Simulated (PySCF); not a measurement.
C2H3BF2O, SMILES C1OB([C@@H]1F)F.

Coordinates come from a B3LYP-D3(BJ)/def2-SVP optimisation. The structure was generated by enumeration; whether it is a known compound was not checked.

All values below come from TDA-PBE/def2-SVPD (PySCF).

Vertical excitations. 

Computed lowest excited states:
```json
[
 {"state": "S1", "energy (eV)": "6.21", "λ (nm)": "200", "f": "0.009", "main pairs": "HOMO→LUMO 98 %"},
 {"state": "S2", "energy (eV)": "6.73", "λ (nm)": "184", "f": "0.002", "main pairs": "HOMO−1→LUMO 100 %"},
 {"state": "S3", "energy (eV)": "7.19", "λ (nm)": "172", "f": "0.025", "main pairs": "HOMO→LUMO+1 98 %"},
 {"state": "S4", "energy (eV)": "7.45", "λ (nm)": "166", "f": "0.011", "main pairs": "HOMO−2→LUMO 80 %"},
 {"state": "S5", "energy (eV)": "7.76", "λ (nm)": "160", "f": "0.012", "main pairs": "HOMO→LUMO+2 72 %, HOMO→LUMO+3 25 %"},
 {"state": "S6", "energy (eV)": "7.87", "λ (nm)": "157", "f": "0.032", "main pairs": "HOMO→LUMO+3 63 %, HOMO→LUMO+2 18 %"},
 {"state": "S7", "energy (eV)": "7.90", "λ (nm)": "157", "f": "0.008", "main pairs": "HOMO−1→LUMO+1 90 %"},
 {"state": "S8", "energy (eV)": "8.02", "λ (nm)": "155", "f": "0.005", "main pairs": "HOMO−2→LUMO+1 96 %"},
 {"state": "S9", "energy (eV)": "8.37", "λ (nm)": "148", "f": "0.007", "main pairs": "HOMO→LUMO+4 94 %"},
 {"state": "S10", "energy (eV)": "8.46", "λ (nm)": "147", "f": "0.001", "main pairs": "HOMO−3→LUMO 96 %"},
 {"state": "T1", "energy (eV)": "5.44", "λ (nm)": "228", "f": "0", "main pairs": "HOMO→LUMO 99 %"},
 {"state": "T2", "energy (eV)": "6.25", "λ (nm)": "199", "f": "0", "main pairs": "HOMO−2→LUMO 97 %"},
 {"state": "T3", "energy (eV)": "6.40", "λ (nm)": "194", "f": "0", "main pairs": "HOMO−1→LUMO 99 %"},
 {"state": "T4", "energy (eV)": "7.01", "λ (nm)": "177", "f": "0", "main pairs": "HOMO→LUMO+1 100 %"}
]
```
Triplets are in the Tamm–Dancoff approximation.
